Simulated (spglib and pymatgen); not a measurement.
Total pair distribution g(r) of the ideal crystal, all pairs weighted alike, broadened by a Gaussian of σ = 0.08 Å:

| r (Å) | g(r) |
|---|---|
| 2.4 | 0.00 |
| 2.5 | 0.02 |
| 2.6 | 0.77 |
| 2.7 | 5.78 |
| 2.8 | 9.07 |
| 2.9 | 2.99 |
| 3.0 | 0.21 |
| 3.1 | 0.00 |
| 3.2 | 0.00 |
| 3.3 | 0.00 |
| 3.4 | 0.00 |
| 3.5 | 0.00 |
| 3.6 | 0.00 |
| 3.7 | 0.03 |
| 3.8 | 0.59 |
| 3.9 | 2.15 |
| 4.0 | 1.66 |
| 4.1 | 0.27 |
| 4.2 | 0.01 |
| 4.3 | 0.00 |
| 4.4 | 0.00 |
| 4.5 | 0.00 |
| 4.6 | 0.15 |
| 4.7 | 2.09 |
| 4.8 | 6.09 |
| 4.9 | 3.72 |
| 5.0 | 0.48 |
| 5.1 | 0.01 |
| 5.2 | 0.00 |
| 5.3 | 0.01 |
| 5.4 | 0.28 |
| 5.5 | 1.69 |
| 5.6 | 2.13 |
| 5.7 | 0.56 |
| 5.8 | 0.03 |
| 5.9 | 0.00 |
| 6.0 | 0.08 |

Q: To which candidate does the pair distribution belong?
A) MgPt, P2₁3 (No. 198), a = b = c = 5.0423 Å, α = β = γ = 90.00°
B) Mg2Pt, I4/mcm (No. 140), a = b = 6.3034 Å, c = 5.6329 Å, α = β = γ = 90.00°
C) MgPt7, Fm-3m (No. 225), a = b = c = 7.8731 Å, α = β = γ = 90.00°
D) GePt2, P-62m (No. 189), a = b = 6.7440 Å, c = 3.5410 Å, α = β = 90.00°, γ = 120.00°

A: C, MgPt7, Fm-3m (No. 225), a = b = c = 7.8731 Å, α = β = γ = 90.00°

Other candidates: MgPt, DFT-relaxed, Materials Project mp-12651; Mg2Pt, DFT-relaxed, Materials Project mp-13208; GePt2, DFT-relaxed, Materials Project mp-20061.

Structure: Materials Project mp-1206346, relaxed with DFT. (spglib and pymatgen; tolerance 0.01 Å.)
